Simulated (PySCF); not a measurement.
Gas-phase reaction: 4 SiH₂Cl + 3 C₃H₈ + C₃H₄ (allene) = 4 (CH₃)₃SiCl

Computed with PySCF and rigid-rotor harmonic-oscillator thermochemistry at 1 bar. † marks an energy on the PBE0/def2-TZVP geometry and frequencies; other levels use their own. MP2 freezes the core. Open shells (unrestricted): SiH₂Cl (multiplicity 2); the rest are closed-shell singlets. SiH₂Cl: computed as isolated molecules; such fragments, hydroxides, amides, oligomers or adducts are transient or little studied in the gas. MP2 isn't extrapolated to the basis-set limit.

ωB97M-V/def2-TZVP† gives ΔH°(298 K) = -1401 kJ.

Task: What do MP2/def2-SVP†, PBE0/def2-TZVP, M06-2X/def2-TZVP† give?

Result: MP2/def2-SVP†: -1287 kJ; PBE0/def2-TZVP: -1307 kJ; M06-2X/def2-TZVP†: -1338 kJ. For scale, ΔH°(298 K) is -1401 kJ at this level, -1383 kJ at ωB97X-V/def2-TZVP†, and runs from -1437 to -660 kJ over the 18 levels computed.
